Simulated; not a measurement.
# What NaGeH3 (model cell, started as cubic perovskite with Ge in the octahedra) distorts into, part 3 of 3

Wanted: the energy along a soft mode of NaGeH3 (model cell, started as cubic perovskite with Ge in the octahedra) and the structure at the end.

DFT PBE, scalar-relativistic, plane waves, PAW.

So far. Step 4 (The mode frozen in, largest atomic shift 0.32 Å): The run ends at a pressure of 1.68 GPa, with forces up to 0.53 eV/Å. Step 5 (Energy along the mode, all amplitudes (two of the runs …): The lowest of the steps tried is at 0.32 Å, 28.2 meV/atom below the parent; the bottom of the well need not coincide with a step.

The structure was built from a prototype and need not be the compound's stable phase.

In doubt: the program warns that the response may not be converged on this k-mesh (step 8), which bears on the force constants and all frequencies.

### 7. The new phase in its own primitive cell

The relaxed structure is symmetrised, reduced to its primitive cell and relaxed tightly, as its phonons need.

Input file input.yaml:

```yaml
crystal:
  lattice:
    - [4.0953023563, -2.4466759926, 0.0]
    - [4.0953023563, 2.4466759926, 0.0]
    - [0.0, 0.0, 7.8030714295]
  atoms:
    - { symbol: Na, position: [0.0, 0.0, 0.5] }
    - { symbol: Na, position: [0.0, 0.0, 0.0] }
    - { symbol: Ge, position: [0.5393302759, 0.4606697241, 0.25] }
    - { symbol: Ge, position: [0.4606697241, 0.5393302759, 0.75] }
    - { symbol: H, position: [0.5, 0.5, 0.0] }
    - { symbol: H, position: [0.5, 0.5, 0.5] }
    - { symbol: H, position: [0.4600993822, 0.8276452393, 0.25] }
    - { symbol: H, position: [0.5399006178, 0.1723547607, 0.75] }
    - { symbol: H, position: [0.1723547607, 0.5399006178, 0.25] }
    - { symbol: H, position: [0.8276452393, 0.4600993822, 0.75] }
kpoints:
  mp_grid: { grid: [6, 6, 4] }
hamiltonian:
  xc: pbe
scf:
  occupations: { method: fixed }
output:
  forces: true
  stress: true
  eigenvalues: true
relax:
  adjacent_minimum: "off"
  f_tol: 0.001
  max_steps: 60
  cell: { stress_tol: 0.01 }
```

Started as:

```sh
$ dft run input.yaml --threads 8 --pin off --max-ram 14336MiB --backend cpu --events-out ev --progress --plain --runs-dir out
```

Numbers of over 12 decimals in the logs are rounded to 6 here.

The program printed:

```text
[...]
Crystal: 10 atoms, lattice volume = 156.372 Å³
Basis set: ecut = 420 eV, 3031 PW (Γ), exchange–correlation on 64×64×108 points (8 copies of the dense FFT grid, shifted against one another)
Bands: 36, of which v1, the nominal top of the filled ones, is band 26 counted from 1 (25 counted from 0)
Symmetry: 8 space group operations
[...]
k-points: 39 of 144
[...]
- { symbol: Na, position: [0, 0, 0] }
    - { symbol: Ge, position: [0.540169, 0.459831, 0.250000] }
    - { symbol: Ge, position: [0.459831, 0.540169, 0.750000] }
    - { symbol: H, position: [0.5, 0.5, 0] }
    - { symbol: H, position: [0.5, 0.5, 0.500000] }
    - { symbol: H, position: [0.460971, 0.826001, 0.250000] }
    - { symbol: H, position: [0.539029, 0.173999, 0.750000] }
    - { symbol: H, position: [0.173999, 0.539029, 0.250000] }
    - { symbol: H, position: [0.826001, 0.460971, 0.750000] }
[key lines of the parts left out:]
SCF converged after 8 iterations
Free energy (F): -11657.558359 eV
Fermi energy:    2.939172 eV
P = ⅓ Tr σ = 0.0004 GPa (0.004 kbar)
```

Elapsed: 11 s, on 8 threads of Arm Neoverse V2, shared host; peak memory 0.68 GiB; 79 s of CPU time.

Step by step:

```tsv
step	energy less that of the first step (eV)	largest force component (eV/Å)	pressure (GPa)	volume (Å³)
1	0.0000	0.0172	0.04	156.37
2	0.0001	0.0363	0.00	156.66
3	0.0000	0.0020	0.01	156.59
4	0.0000	0.0037	0.00	156.73
5	0.0001	0.0024	0.00	156.84
6	0.0002	0.0008	0.00	156.99
7	0.0002	0.0002	0.00	157.09
8*	-0.0002	0.0002	0.00	157.09
```

Relaxation steps marked * repeat the geometry before them on a plane-wave basis chosen anew for their cell, so energy and pressure can jump there. Relaxation step 2 was tried and not accepted.

Forces are held to the 8 operations that the run works with; a distortion that breaks them can't arise in this run.

```tsv
conventional cell, symmetrised	before	after	change
a (Å)	8.191	8.222	+0.4 %
b (Å)	4.893	4.895	+0.0 %
c (Å)	7.803	7.806	+0.0 %
volume (Å³/atom)	15.64	15.71	+0.5 %
```

Numbers from this step:

| Quantity | Value |
| --- | --- |
| pressure | 4.36e-4 GPa |
| gap on the k-mesh | 0.8861 eV |
| volume per atom | 15.71 Å³ |
| direct gap on mesh | 1.136 eV |

The largest force component left is 0.21 meV/Å and the pressure is 0.000 GPa, within the tolerances set. The cell now holds 15.71 Å³/atom.

### 8. Modes of the new phase, k-mesh 6×6×4, occupations fixed

A relaxed structure may still be a saddle point, so its zone-centre modes are computed. The response to a homogeneous field gives the Born charges and the dielectric tensor.

Input file input.yaml:

```yaml
crystal:
  lattice:
    - [4.1110795717, -2.4476390932, 0.0]
    - [4.1110795717, 2.4476390932, 0.0]
    - [0.0, 0.0, 7.805558939]
  atoms:
    - { symbol: Na, position: [0.0, 0.0, 0.5] }
    - { symbol: Na, position: [0.0, 0.0, 0.0] }
    - { symbol: Ge, position: [0.5401690486, 0.4598309514, 0.25] }
    - { symbol: Ge, position: [0.4598309514, 0.5401690486, 0.75] }
    - { symbol: H, position: [0.5, 0.5, 0.0] }
    - { symbol: H, position: [0.5, 0.5, 0.5] }
    - { symbol: H, position: [0.4609707138, 0.8260013975, 0.25] }
    - { symbol: H, position: [0.5390292862, 0.1739986025, 0.75] }
    - { symbol: H, position: [0.1739986025, 0.5390292862, 0.25] }
    - { symbol: H, position: [0.8260013975, 0.4609707138, 0.75] }
kpoints:
  mp_grid: { grid: [6, 6, 4] }
hamiltonian:
  xc: pbe
scf:
  occupations: { method: fixed }
output:
  eigenvalues: true
phonons:
  method: dfpt
  dielectric: true
  rigid_motions: translations
```

The program printed:

```text
[...]
Crystal: 10 atoms, lattice volume = 157.086 Å³
Basis set: ecut = 420 eV, 3047 PW (Γ), exchange–correlation on 64×64×108 points (8 copies of the dense FFT grid, shifted against one another)
Bands: 36, of which v1, the nominal top of the filled ones, is band 26 counted from 1 (25 counted from 0)
Symmetry: 8 space group operations
k-points: 76 of 144 (irreducible under 1 space group operation, time reversal used)
[...]
SCF iter   1: F=—  HF=-11657.569034 eV  |F-HF|=—  |Δ(HF+E_count)|=         —  Δρ=3.99e-3  dr2=4.23e-2  ethr=1.77e-3  ⟨swp⟩=4.6  Hψ=9145  notcnv=0  defer=587
[...]
SCF iter   9: F=-11657.558359 eV  HF=-11657.558359 eV  |F-HF|=8.73e-11  |Δ(HF+E_count)|=   5.20e-9  Δρ=1.45e-7  dr2=4.24e-11  ethr=1.00e-12  ⟨swp⟩=10.9  Hψ=17878  notcnv=0
SCF 1 converged in 9 iterations: F = -11657.558359 eV  dr2 = 4.24e-11
[...]
NSCF: frozen V_eff on 7 k-points
DFPT response loops at Γ: preconditioner auto → none (the input reference at scf.mixing.eps_inf says where Resta's filter doesn't serve); β = 0.50; Broyden in place of MSR1
── the response to a field inside a basis, on 10×10×10 k-points: an SCF that follows is theirs, and a resumed run solves both again ──
Bands: 27, of which v1, the nominal top of the filled ones, is band 26 counted from 1 (25 counted from 0)
k-points: 150
[...]
Eigensolver: Dense (150 Hₖ)
SCF iter   1: F=—  HF=-11657.555369 eV  |F-HF|=—  |Δ(HF+E_count)|=         —  Δρ=7.28e-4  dr2=7.76e-4  ethr=1.00e-1
[...]
SCF iter   5: F=-11657.555204 eV  HF=-11657.555204 eV  |F-HF|=6.38e-8  |Δ(HF+E_count)|=   2.65e-7  Δρ=4.76e-6  dr2=5.57e-8  ethr=1.06e-9
SCF 1 converged in 5 iterations: F = -11657.555204 eV  dr2 = 5.57e-8
[...]
WARN: field response: inside a basis, on 10×10×10 points, no mesh in reach settles it: take ε∞, Z* and everything formed from them with what they may err, as stated (eps_inf_uncertainty, zstar_uncertainty_e), and compare with field_mesh: kpoints on a denser kpoints.mp_grid
WARN: field response: ε∞ stands inside a basis, on 10×10×10 points; the force constants stand on the 6×6×4 k-mesh, whose period is 7.44 times the interband length at k = (0.0000, 0.0000, 0.0000), direct gap 1.162 eV, under 14: take them and everything formed from them as unconverged, and compare with a denser kpoints.mp_grid
SCF converged after 9 iterations
Free energy (F): -11657.558359 eV
[...]
Internal energy: -11657.558359 eV  (E = F + TS)
E sigma→0 (E₀):  -11657.558359 eV
Fermi energy:    2.939173 eV
[...]
--- Band table (eV; the first three rows and the last of 76) ---
  k-point 0: bands = [... 22 lower, -0.3808, 0.3826, 0.9705, 2.7992, 3.9613, 4.3511, 5.4403, 5.9846, ... 6 higher]
  k-point 1: bands = [... 22 lower, -0.4097, -0.0251, 1.0435, 1.9091, 3.8253, 4.8495, 6.0001, 6.1429, ... 6 higher]
  k-point 2: bands = [... 22 lower, -0.4787, -0.4787, 1.2858, 1.2858, 4.1956, 4.1956, 6.0827, 6.0827, ... 6 higher]
  k-point 75: bands = [... 22 lower, -1.0155, -1.0155, 0.6498, 0.6498, 5.3431, 5.3431, 6.1722, 6.1722, ... 6 higher]
--- Phonons (Γ-DFPT): 12 representative perturbations + reference, on 76 of 144 k-points (Σ response iterations 48) ---
  k mesh reduced under 1 symmetry operation, with k and −k counted as one. Each operation leaves every solved perturbation unchanged. A smaller set is not considered because the run solves the response to a homogeneous field
  ASR residual: 8.485e-5 → 0.000e0 eV/Å²; symmetrization residual: 2.503e-6 eV/Å²
  ASR residual per site (eV/Å²): 8.48e-5 8.48e-5 4.69e-5 4.69e-5 1.19e-5 1.19e-5 2.39e-5 2.39e-5 2.39e-5 2.39e-5
  Γ frequencies (cm⁻¹): -1303.78 -134.17 -65.44 -42.89 -25.24 0.00 0.00 0.00 80.89 130.13 134.21 135.03 139.24 199.46 227.95 282.83 284.45 671.80 697.09 711.17 785.25 808.65 814.79 840.73 873.85 1247.36 1734.02 1735.37 1735.95 1736.46
  ε∞ (high-frequency dielectric tensor):
        3.275496     0.000000     0.000000
        0.000000     3.927093     0.000000
        0.000000     0.000000    25.740389
  softest optical mode at Γ: -1303.78 cm⁻¹; the repairs (sum rule, projections) moved no ω² at Γ by more than (5.25 cm⁻¹)²
  Born effective charges Z* (e; rows j = field, columns β = displacement):
    site 0:
         0.78827   -0.00000    0.00000
        -0.00000    1.34584   -0.05647
         0.00000   -0.28748    1.20275
    site 1:
         0.78827   -0.00000    0.00000
        -0.00000    1.34584    0.05647
         0.00000    0.28748    1.20275
    site 2:
         0.54161    0.00000    0.00000
         0.00000    0.31533    0.00000
         0.00000    0.00000    8.54920
    site 3:
         0.54161    0.00000    0.00000
         0.00000    0.31533    0.00000
         0.00000    0.00000    8.54920
    site 4:
        -0.21171    0.00000    0.00000
        -0.00000   -0.22446   -0.10691
         0.00000    1.22760   -8.29621
    site 5:
        -0.21171    0.00000    0.00000
         0.00000   -0.22446    0.10691
         0.00000   -1.22760   -8.29621
    site 6:
        -0.55909   -0.35959    0.00000
        -0.26504   -0.71836    0.00000
         0.00000    0.00000   -0.72787
    site 7:
        -0.55909   -0.35959    0.00000
        -0.26504   -0.71836    0.00000
         0.00000    0.00000   -0.72787
    site 8:
        -0.55909    0.35959    0.00000
         0.26504   -0.71836    0.00000
         0.00000    0.00000   -0.72787
    site 9:
        -0.55909    0.35959    0.00000
         0.26504   -0.71836    0.00000
         0.00000    0.00000   -0.72787
  Z* charge neutrality: 2.863e-1 e pre-enforcement
  solved inside a basis spanned on kpoints, on 10×10×10 k-points transformed towards the longest dipole, which do not settle them: ε∞ is read to err by 7.8e-1, Z* by 4.5e-1 e (field_mesh: kpoints solves on kpoints); Z* is corrected for what the basis lacks
  optical modes at Γ without the LO–TO term, one row a degenerate level:
      ω (cm⁻¹)  modes    IR ((D/Å)²/amu)
      -1303.78      1          3305.5760
       -134.17      1             0.0000
        -65.44      1             0.6004
        -42.89      1             1.8433
        -25.24      1             0.0000
         80.89      1             0.0000
        130.13      1             0.0000
[...]
optical modes at Γ + LO–TO along q̂ = [1.0000, 0.0000, 0.0000]:
      ω (cm⁻¹)  modes    IR ((D/Å)²/amu)
[...]
optical modes at Γ + LO–TO along q̂ = [0.0000, 1.0000, 0.0000]:
      ω (cm⁻¹)  modes    IR ((D/Å)²/amu)
[...]
optical modes at Γ + LO–TO along q̂ = [0.0000, 0.0000, 1.0000]:
      ω (cm⁻¹)  modes    IR ((D/Å)²/amu)
[...]
697.09      1             1.8271
        711.17      1             0.0000
        785.25      1             1.6651
        808.65      1            14.1973
        814.79      1             0.0000
        840.73      1             0.0000
        882.71      1            98.7468
       1247.36      1             1.1967
       1734.02      1             0.0000
       1735.37      1            38.1289
       1735.95      1             0.0000
       1736.46      1            39.2444
```

Run time: 1.8 min. Hardware: 8 threads; peak memory 2 GiB; 14 min of CPU time.

Numbers from this step:

- sum-rule residual before enforcement: 8.48e-5 eV/Å²
- miss of the charge sum rule: 0.2863 e
- estimated error of the dielectric tensor: 0.7767
- estimated error of the Born charges: 0.4484 e
- point group: mmm
- highest optical mode at the zone centre (no LO-TO term): 1736 cm⁻¹
- lowest optical zone-centre mode: -1304 cm⁻¹
- mean high-frequency dielectric constant: 10.98
- largest Born charge (third of the trace): 3.135 e
- top of the zone-centre spectrum with the field: 1783 cm⁻¹

Patterns of degenerate modes are one choice out of their space. The modes at Γ (shares of kinetic energy by element, %) (negative means imaginary):

```tsv
mode	frequency (cm⁻¹)	symmetry	Na %	Ge %	H %
1	-1303.8	B1u	0	2	98
2	-134.2	Au	2	0	98
3	-65.4	B1u	61	2	37
4	-42.9	B3u	76	21	3
5	-25.2	Au	98	0	2
6	0.0	acoustic	23	74	3
7	0.0	acoustic	23	74	3
8	0.0	acoustic	23	74	3
9	80.9	B1g	0	97	3
10	130.1	B3g	0	98	2
11	134.2	B1u	64	22	15
12	135.0	Ag	0	97	3
13	139.2	B2u	92	8	0
14	199.5	B2u	85	15	1
15	227.9	B1u	52	0	48
16	282.8	B1g	0	1	99
17	284.4	B3u	1	3	96
18	671.8	B2g	0	0	100
19	697.1	B3u	0	1	99
20	711.2	B3g	0	2	98
21	785.2	B2u	0	1	99
22	808.6	B2u	0	2	98
23	814.8	Ag	0	2	98
24	840.7	Au	0	0	100
25	873.9	B1u	0	1	99
26	1247.4	B2u	0	0	100
27	1734.0	Ag	0	1	99
28	1735.4	B2u	0	1	99
29	1736.0	B1g	0	1	99
30	1736.5	B3u	0	1	99
```

Displacements in mode 1 (-1303.8 cm⁻¹), the largest set to 1:
```
Na1  0.00  0.00  0.00
Na2  0.00  0.00  0.00
Ge3  0.00  0.00 -0.02
Ge4  0.00  0.00 -0.02
H5   0.00 -0.18  1.00
H6   0.00  0.18  1.00
H7   0.00  0.00  0.12
H8   0.00  0.00  0.12
H9   0.00  0.00  0.12
H10  0.00  0.00  0.12
```

Displacements in mode 16 (282.8 cm⁻¹), the largest set to 1:
```
Na1  0.00  0.00  0.00
Na2  0.00  0.00  0.00
Ge3 -0.03  0.00  0.00
Ge4  0.03  0.00  0.00
H5   0.00  0.00  0.00
H6   0.00  0.00  0.00
H7   0.91 -1.00  0.00
H8  -0.91  1.00  0.00
H9   0.91  1.00  0.00
H10 -0.91 -1.00  0.00
```

High-frequency dielectric tensor, which the program warns is not settled by the k meshes in reach. Tensor:

```tsv
	x	y	z
x	3.276	0	0
y	0	3.927	0
z	0	0	25.74
```

Optical modes at the zone centre, without and with the macroscopic field of the longitudinal modes; each column is sorted by frequency, so a row need not hold one and the same mode. Modes with and without the field, by row:

```tsv
rank among optical modes	no field (cm⁻¹)	q along (1, 0, 0) (cm⁻¹)	q along (0, 1, 0) (cm⁻¹)	q along (0, 0, 1) (cm⁻¹)
1	-1304	-1304	-1304	-177.6
2	-134.2	-134.2	-134.2	-134.2
3	-65.4	-65.4	-65.4	-42.9
4	-42.9	-25.2	-42.9	-25.2
5	-25.2	70.3	-25.2	31.9
6	80.9	80.9	80.9	80.9
7	130.1	130.1	130.1	130.1
8	134.2	134.2	134.2	135
9	135	135	135	139.2
10	139.2	139.2	149.5	199.5
11	199.5	199.5	227.9	220.4
12	227.9	227.9	228.2	282.8
13	282.8	282.8	282.8	284.4
14	284.4	291.9	284.4	286.7
15	671.8	671.8	671.8	671.8
16	697.1	702.3	697.1	697.1
17	711.2	711.2	711.2	711.2
18	785.2	785.2	786.8	785.2
19	808.6	808.6	814.8	808.6
20	814.8	814.8	839.3	814.8
21	840.7	840.7	840.7	840.7
22	873.9	873.9	873.9	882.7
23	1247	1247	1249	1247
24	1734	1734	1734	1734
25	1735	1735	1736	1735
26	1736	1736	1736	1736
27	1736	1783	1774	1736
```

Born charge (rows field, columns displacement) (e), principal values of the symmetric part by kind of site:

```tsv
atom	atoms with these values	low	middle	high	mean
Na1	2	0.79	1.09	1.46	1.11
Ge3	2	0.32	0.54	8.55	3.14
H5	2	-8.33	-0.21	-0.19	-2.91
H7	4	-0.96	-0.73	-0.32	-0.67
```

In full for Na1:

```
 0.79  0.00  0.00
 0.00  1.35 -0.06
 0.00 -0.29  1.20
```

Transverse modes; imaginary modes are left out. Lines of the infrared spectrum (strongest = 100):

```tsv
position (cm⁻¹)	lines merged	relative intensity
81	1	0.0
130	1	0.0
134	1	6.3
135	1	0.0
139	1	4.0
200	1	8.8
228	1	0.6
283	1	0.0
284	1	2.6
672	1	0.0
697	1	4.7
711	1	0.0
785	1	4.2
809	1	36
815	1	0.0
841	1	0.0
874	1	22
1247	1	3.0
1734	1	0.0
1735	1	97
1736	2	100
```

Before it was imposed, the acoustic sum rule was missed by 8.5e-5 eV/Å² and the charge sum rule by 0.29 e. The charge miss is large and points to the mesh or the basis. The lowest optical mode is imaginary, 1303.8i cm⁻¹, so the energy falls along it.

The log warns of the k mesh: “the force constants stand on the 6×6×4 k-mesh, whose period is 7.44 times the interband length at k = (0.0000, 0.0000, 0.0000), direct gap 1.162 eV, under 14: take them and everything formed from them as unconverged”.

### 9. The phases reached

The phases reached along the modes that were followed are set side by side.

Energies are those of the first relaxation, on the mesh of the frozen mode; space group, volume and gap are those of the last relaxation. Phases, by row:

```tsv
mode frozen in	space group	energy from parent (meV/atom)	volume (Å³/atom)	gap on mesh (eV)	lowest zone-centre optical mode (cm⁻¹)	largest shift (Å)
parent	Pm-3m	0	12.08	0	–	–
q = (0, -0.5, -0.5), 1413i cm⁻¹	P4/nmm	-39.88	12.74	0	-1213	0.657
q = (0, 0.25, -0.5), 1352i cm⁻¹	Cmme	-39.64	12.75	0	–	0.738
q = (0, 0, -0.5), 1338i cm⁻¹	Cmcm	-125.7	15.7	0.886	-1304	0.915
q = (0, 0, -0.5), 1338i cm⁻¹	Pmma	-38.2	12.82	0	-1309	0.68
q = (0, 0, -0.5), 1338i cm⁻¹	Cmcm	-125.7	15.71	0.886	-1304	0.928
```

### 10. What came out

```yaml
unstable_mode_of_the_parent: q = (0, 0, -0.5), 1338i cm⁻¹
depth_at_the_lowest_point_sampled: 28.2 meV/atom
largest_atomic_shift_at_that_point: 0.32 Å
space_group_reached_within_0p01_a: Cmcm
energy_gained_over_the_parent_first_relaxation_on_the_mesh_of_the_frozen_mode: 126 meV/atom
volume_per_atom_phase_reached: 15.7 Å³
gap_on_the_k_mesh_phase_reached: 0.886 eV
lowest_optical_zone_centre_mode_phase_reached: -1304 cm⁻¹
highest_optical_mode_at_the_zone_centre_no_lo_to_term_phase_reached: 1736 cm⁻¹
```

**Reading.** Along this mode the structure falls into Cmcm, 126 meV/atom below the parent. At the parent's cell the well is 28.20 meV/atom deep on the steps tried, with its lowest point at a shift of 0.32 Å. Relaxing atoms and cell changes the gain by +97.53 meV/atom against the lowest step (energies at zero smearing). Most of the total comes from this relaxation. The new phase still has an imaginary mode at the zone centre of its cell, so it is a saddle point on the way to a lower structure. Of the 5 patterns followed to their end from this parent, this one reaches the lowest energy. Each path keeps the symmetry of its pattern, so a lower phase may lie along a pattern not tried. With the field response the log warns that the k mesh is coarse for the force constants too, so the frequencies may not be converged. With no gap, or one that is small against the smearing, the frequencies hang on the k mesh and the smearing, most of all near Kohn anomalies. In at least one run the field response is not settled by the k meshes in reach, so its dielectric tensor, Born charges and longitudinal modes are rough. The volume moved by more than a tenth on the k mesh of the start, so the energy gain is rough. A phonon run warned that its eigensolver left some bands unconverged in a pass. The starting cell was built on a prototype and not taken from a measurement, so the phase need not exist.

[Logs are printed without paths, hosts, clocks, repeated set-up lines and the standing remarks that a program may print on its own settings, such as how far it seeks lower states.]

[Hosts, paths, dates, database ids (printed as entryN), source tags and the programs' standing remarks are cut or masked in the printed files.]
